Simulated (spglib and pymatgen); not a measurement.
# HfMn$_{2}$ structure problem

```cif
data_Hf4Mn8
_chemical_formula_sum 'Hf4 Mn8'
_space_group_name_H-M_alt 'P63/mmc'
_space_group_IT_number 194
_space_group_name_Hall '-P 6c 2c'
_cell_length_a 4.88095
_cell_length_b 4.88095
_cell_length_c 8.25001
_cell_angle_alpha 90.000
_cell_angle_beta 90.000
_cell_angle_gamma 120.000
loop_
_atom_site_label
_atom_site_type_symbol
_atom_site_symmetry_multiplicity
_atom_site_Wyckoff_symbol
_atom_site_fract_x
_atom_site_fract_y
_atom_site_fract_z
_atom_site_occupancy
Hf1 Hf 4 f 0.33333 0.66667 0.06652 1
Mn1 Mn 6 h 0.34150 0.17075 0.25000 1
Mn2 Mn 2 a 0.00000 0.00000 0.00000 1
```

Compute the powder pattern for Ag Kα radiation (λ = 0.560885 Å).

Simulated powder pattern, Ag Kα, λ = 0.560885 Å (kinematic, ideal powder, no thermal factors, no anomalous dispersion; the 30 strongest lines at most, above 1 %, up to 2θ = 30°):

```csv
2θ (°),I/Imax (%),hkl
7.61,16,(1 0 -1 0)
7.80,8.4,(0002)
8.55,14,(1 0 -1 1)
10.90,12,(1 0 -1 2)
13.20,62,(1 1 -2 0)
13.98,100,(1 0 -1 3)
15.25,14,(2 0 -2 0)
15.35,80,(1 1 -2 2)
15.63,3.5,(0004)
15.75,44,(2 0 -2 1)
17.40,4.1,(1 0 -1 4)
19.27,9.0,(2 0 -2 3)
20.22,2.7,(2 1 -3 0)
20.60,4.4,(2 1 -3 1)
21.03,14,(1 0 -1 5)
21.70,5.5,(2 1 -3 2)
22.96,14,(3 0 -3 0)
23.43,45,(2 1 -3 3)
23.54,5.1,(0006)
24.28,21,(3 0 -3 2)
24.77,5.2,(1 0 -1 6)
24.90,27,(2 0 -2 5)
25.66,3.1,(2 1 -3 4)
26.57,21,(2 2 -4 0)
27.08,4.8,(1 1 -2 6)
27.73,2.5,(2 2 -4 2)
27.96,1.6,(3 1 -4 1)
28.17,8.0,(2 0 -2 6)
28.29,12,(2 1 -3 5)
28.80,1.8,(3 1 -4 2)
```

Coordinates from mp-11449 of the Materials Project (computed, not measured). Analysis: spglib and pymatgen, 0.01 Å.
